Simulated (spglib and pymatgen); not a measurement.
**Lu₄Zn₅Ge₆: one structure**

Space group Cmc2₁ (No. 36); a = 4.2134 Å, b = 18.3605 Å, c = 15.1383 Å, α = β = γ = 90.00°

```
atom  site  symmetry       x       y       z
----  ----  --------  ------  ------  ------
Lu      4a       m..  0.0000  0.0324  0.7636
Lu      4a       m..  0.0000  0.1665  0.3028
Lu      4a       m..  0.0000  0.1745  0.9434
Lu      4a       m..  0.0000  0.0180  0.4984
Zn      4a       m..  0.0000  0.5654  0.1860
Zn      4a       m..  0.0000  0.1510  0.6265
Zn      4a       m..  0.0000  0.6511  0.4809
Zn      4a       m..  0.0000  0.6989  0.1235
Zn      4a       m..  0.0000  0.3446  0.2731
Ge      4a       m..  0.0000  0.2296  0.7663
Ge      4a       m..  0.0000  0.4304  0.4089
Ge      4a       m..  0.0000  0.2246  0.4838
Ge      4a       m..  0.0000  0.5604  0.3542
Ge      4a       m..  0.0000  0.4344  0.1284
Ge      4a       m..  0.0000  0.1117  0.1157
```

Problem. Compute the powder pattern for Cu Kα radiation (λ = 1.54184 Å).

Solution. Simulated powder pattern, Cu Kα, λ = 1.54184 Å (kinematic, ideal powder, no thermal factors, no anomalous dispersion; the 30 strongest lines at most, above 1 %, up to 2θ = 90°):

| 2θ (°) | d (Å) | I/Imax (%) | hkl |
|---|---|---|---|
| 11.69 | 7.569 | 7.6 | (002) |
| 21.64 | 4.107 | 17 | (110) |
| 28.01 | 3.185 | 19 | (113) |
| 29.18 | 3.060 | 9.5 | (060) |
| 30.62 | 2.920 | 17 | (044) |
| 31.10 | 2.875 | 15 | (025) |
| 31.28 | 2.859 | 9.9 | (133) |
| 32.16 | 2.783 | 40 | (114) |
| 32.34 | 2.768 | 28 | (150) |
| 32.89 | 2.723 | 33 | (151) |
| 34.50 | 2.600 | 17 | (152) |
| 35.08 | 2.558 | 27 | (134) |
| 35.58 | 2.523 | 22 | (006) |
| 37.04 | 2.427 | 100 | (153) |
| 37.81 | 2.380 | 9.9 | (064) |
| 40.37 | 2.234 | 19 | (154) |
| 40.51 | 2.227 | 10 | (170) |
| 42.03 | 2.150 | 9.9 | (116) |
| 42.93 | 2.107 | 52 | (200) |
| 42.97 | 2.105 | 9.0 | (027) |
| 44.47 | 2.037 | 8.4 | (173) |
| 46.66 | 1.947 | 7.7 | (066) |
| 47.37 | 1.919 | 9.1 | (174) |
| 49.67 | 1.835 | 7.8 | (137) |
| 53.08 | 1.725 | 19 | (0 10 3)+(193) |
| 55.29 | 1.661 | 14 | (138) |
| 56.94 | 1.617 | 11 | (206) |
| 62.63 | 1.483 | 9.4 | (1 11 3) |
| 70.56 | 1.335 | 14 | (2 10 3) |
| 74.78 | 1.270 | 13 | (353) |

The structure is the DFT-relaxed one (GGA, GGA+U or r2SCAN) of Materials Project entry mp-16190. (spglib and pymatgen; tolerance 0.01 Å.)
